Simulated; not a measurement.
# How far to go with the plane-wave cutoff: Na2S (I4mm, 3 atoms in the cell)

```xyz
3
Lattice="0.0000 3.2602 3.2602 3.2602 0.0000 3.2602 3.2602 3.2602 0.0000" Properties=species:S:1:pos:R:3 pbc="T T T"
Na     1.6301     1.6301     1.6301
Na     4.8903     4.8903     4.8903
S      0.0000     0.0000     0.0500
```

Computed with PBE (plane waves, PAW).

Base settings: basis.ecutwfc = 420 eV; kpoints.mp_grid.grid = 7 7 7; hamiltonian.xc = pbe; hamiltonian.pseudopotentials = {kind: paw} (the program's default PAW files); scf.occupations.method = fermi_dirac; scf.occupations.width = 0.02 eV.

The second cell is the first with its lattice scaled by 0.98.

The mesh stays at the base's, so the ladder's end is converged at best in this setting alone.

The first pressure column holds the program's estimate of the finite-basis (Pulay) stress, which hides part of the cutoff error; the other is without it.

Only quantities that move along the ladder and can be compared are tabulated.

The count of work is k-points × plane waves × bands × iterations; it is no time. 

The starting cell has typed, rounded lattice constants, without a prior relaxation at this level. Its lattice was rescaled by up to half a per cent. One atom was moved a little off its site on purpose.

| basis.ecutwfc | free energy less the last step's (meV/atom) | energy of the compressed cell less the first (meV/atom) | pressure (GPa) | pressure without the Pulay estimate (GPa) | largest difference of a force vector from the last step's (eV/Å) | count of work / last |
|---|---|---|---|---|---|---|
| 145 eV | 14882.45 | 146.13 | -1.57 | -360.03 | 0.075 | 0.049 |
| 170 eV | 6116.67 | -66.92 | -1.21 | -173.63 | 0.015 | 0.067 |
| 190 eV | 2953.89 | 7.85 | 0.91 | -94.53 | 0.011 | 0.072 |
| 210 eV | 1409.34 | 9.97 | 0.29 | -50.69 | 0.002 | 0.092 |
| 230 eV | 662.28 | 4.29 | 0.50 | -26.66 | 0.010 | 0.080 |
| 250 eV | 302.75 | 9.79 | 0.48 | -13.53 | 0.005 | 0.091 |
| 295 eV | 43.73 | 12.71 | 0.63 | -2.14 | 0.001 | 0.12 |
| 335 eV | 5.67 | 14.15 | 0.67 | 0.18 | 0.000 | 0.21 |
| 380 eV | 0.70 | 14.26 | 0.67 | 0.65 | 0.000 | 0.21 |
| 420 eV | 0.56 | 14.26 | 0.67 | 0.67 | 0.000 | 0.24 |
| 460 eV | 0.40 | 14.26 | 0.67 | 0.66 | 0.000 | 0.26 |
| 505 eV | 0.19 | 14.27 | 0.67 | 0.67 | 0.000 | 0.36 |
| 565 eV | 0.08 | 14.27 | 0.67 | 0.67 | 0.000 | 0.41 |
| 630 eV | 0.07 | 14.27 | 0.67 | 0.67 | 0.000 | 0.49 |
| 735 eV | 0.04 | 14.27 | 0.67 | 0.67 | 0.000 | 0.62 |
| 840 eV | 0.03 | 14.27 | 0.67 | 0.67 | 0.000 | 0.76 |
| 1010 eV | 0.00 | 14.27 | 0.67 | 0.67 | 0.000 | 1.0 |

Coarsest basis.ecutwfc that holds the pressure without the Pulay estimate within 0.2 GPa of the last step, with all finer ones: 380 eV, at 0.21 of the last step's count of work; the step before is off by 0.49 GPa.

Coarsest basis.ecutwfc that holds the forces within 0.02 eV/Å of the last step, with all finer ones: 170 eV, at 0.067 of the last step's count of work; the step before is off by 0.075 eV/Å.

Coarsest basis.ecutwfc that holds the energy of the compressed cell less the first within 2 meV/atom of the last step, with all finer ones: 295 eV, at 0.12 of the last step's count of work; the step before is off by 4.5 meV/atom.

The energy difference between the two cells stays within 1 meV/atom of the last step's from 335 eV on, the total only from 380 eV on: much of the error is common to both cells and cancels.

At the lowest cutoff the pressure without the Pulay estimate lies 361 GPa under the last step's, the usual sign of Pulay stress in an incomplete plane-wave basis.

Keys are those of the program.
